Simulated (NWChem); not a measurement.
A series in which one site is exchanged, each optimised at PBE0/def2-SVP with NWChem, gas phase unless a solvent is named. All stand in one matching conformer (torsions within 35°), which need not be the lowest. For some, no frequency run checked for a minimum. def2 effective core potentials on Te; no spin-orbit coupling.

A: C[S][Zn][Cl] (CH₃ClSZn; site = Zn)
B: S(C)[Te]Cl (CH₃ClSTe; site = Te)
C: C[S][Mg][Cl] (CH3ClMgS; site = Mg)
D: C[S][Be][Cl] (CH$_{3}$BeClS; site = Be)

Values for A:

* **dipole (D), PBE0/def2-SVP**: 1.98
* **orbital gap (eV), PBE0/def2-SVP**: 5.86
* **vertical ionisation energy, ΔSCF, PBE/def2-SVP (eV)**: 8.87
* **static polarisability, B3LYP/def2-SVPD (bohr³)**: 74.1
* **lowest singlet excitation, B3LYP/def2-SVPD, TDA (eV)**: 4.19

How do these values change for the other members?


| change from A | B | C | D |
|---|---|---|---|
| dipole (D), PBE0/def2-SVP | +0.72 | -0.14 | -0.13 |
| orbital gap (eV), PBE0/def2-SVP | -1.74 | -0.61 | +0.52 |
| vertical ionisation energy, ΔSCF, PBE/def2-SVP (eV) | -0.65 | -0.06 | +0.45 |
| static polarisability, B3LYP/def2-SVPD (bohr³) | +19.9 | +0.7 | -10.5 |
| lowest singlet excitation, B3LYP/def2-SVPD, TDA (eV) | -1.62 | -0.41 | +0.44 |
